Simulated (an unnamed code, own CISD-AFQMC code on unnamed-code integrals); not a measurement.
CH2O, SMILES `C=O` (charge 0, multiplicity 1).

Cartesian coordinates (Å):
SMILES: O=C
```xyz
4

C     -0.0048     0.0006     0.0007
O      1.1698    -0.1447    -0.1676
H     -0.6997    -0.8605     0.0708
H     -0.4653     1.0047     0.0961
```
Charge 0, spin multiplicity 1.

Frozen-core correlation energies in cc-pVDZ at a geometry from PBE0-D3(BJ)/def2-TZVP, on an HF energy of -113.87681 Ha (<S^2> = 0.00). Wave-function levels are from the unnamed code, the walk from an own CISD-AFQMC code on the unnamed code integrals (time step 0.005/Ha, trial state from CCSD amplitudes, largest double 0.12).

```tsv
level	correlation energy (mHa)
MP2	-315.6
CCSD	-331.6
CCSD(T)	-341.3
CCSDTQ	-342.7
```

Question: What correlation energy does phaseless AFQMC give, and where does it lie among these levels?

Answer: -342.5 ± 0.4 mHa (one standard error). AFQMC minus each level: MP2 -26.8 mHa, CCSD -10.9 mHa, CCSD(T) -1.1 mHa, CCSDTQ +0.2 mHa.
